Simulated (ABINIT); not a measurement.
ABINIT 10.0.3, DFT, PBE, plane waves, JTH v2.0 PBE PAW: Sc3TlB (from the phase in space group 221, mp-10140) (BSc3Tl), 5 atoms. Basis and mesh were picked for this test and aren't claimed converged.

| Property | Value |
|---|---|
| cell | 4.69, 4.69, 4.69 Å; 90, 90, 90° |
| task | scf |
| ecut | 22 Ha |
| pawecutdg | 44 Ha |
| nband | 32 |
| k mesh (ngkpt) | 4×4×4 |
| shiftk | 0×0×0 |
| nstep | 100 |
| tolvrs | 1e-09 |
| occopt | 7 |
| tsmear | 0.002 Ha |
| prtwf | 0 |
| prtden | 0 |
| paral_kgb | 1 |
| ranks over k-points and spins (np_spkpt) | 2 |
| ranks over bands (npband) | 1 |
| ranks over FFT planes (npfft) | 1 |
| bands a rank in one block (bandpp) | 32 |
| wfoptalg | 114 |
| nline | 4 (default) |
| kptopt | 1 (default) |
| k-points after symmetry | 10 |
| bands | 32 |
| symmetry operations | 48 |

Settings of this run: diemac = 12, diemix = 0.2, dielng = 1.07748, iscf = 17, npulayit = 7, iprcel = 0; 2 ranks.

| iteration | deltaE (Ha) | residm | nres2 |
|---|---|---|---|
| 1 | -1.954E+02 | 4.104E-04 | 2.701E+01 |
| 2 | 1.049E-01 | 8.225E-05 | 1.040E+01 |
| 3 | 6.621E-02 | 1.414E-03 | 1.055E+00 |
| 4 | 1.241E-04 | 3.020E-05 | 6.725E-01 |
| 5 | 2.552E-03 | 1.098E-04 | 5.115E-02 |
| 6 | 4.368E-05 | 5.785E-05 | 1.299E-02 |
| 7 | -7.000E-06 | 3.089E-04 | 1.429E-03 |
| 8 | 8.646E-08 | 6.368E-05 | 5.114E-04 |
| 9 | 2.616E-06 | 4.128E-05 | 6.806E-05 |
| 10 | 5.686E-08 | 2.196E-05 | 4.044E-06 |
| 11 | 1.217E-08 | 1.239E-05 | 6.977E-07 |
| 12 | -2.134E-08 | 3.626E-06 | 1.212E-07 |
| 13 | -5.581E-09 | 1.658E-06 | 6.310E-08 |
| 14 | -3.066E-09 | 1.802E-06 | 3.255E-08 |
| 15 | -1.994E-09 | 4.168E-07 | 2.050E-08 |
| 16 | -1.316E-09 | 2.761E-07 | 1.312E-08 |
| 17 | -7.600E-10 | 1.425E-07 | 8.398E-09 |
| 18 | -2.262E-10 | 1.111E-07 | 5.322E-09 |
| 19 | -3.515E-10 | 8.847E-08 | 3.415E-09 |
| 20 | -2.849E-10 | 1.437E-07 | 2.188E-09 |
| 21 | -1.000E-10 | 2.649E-08 | 1.410E-09 |
| 22 | -9.607E-11 | 6.915E-08 | 9.076E-10 |

It converged after 22 SCF iterations.

**Question.** The cycle is slow. Which setting should be changed?

**Answer.** This is not unique; one that fits is diemix = 0.7 (default) (10 SCF iterations) or diemix = 1 (11 SCF iterations), all else kept. The other changes of this size gave: diemix = 0.4 (13). The first change moves the result by: energy under 0.001 meV/atom, pressure under 0.001 GPa. Counts are of single runs.
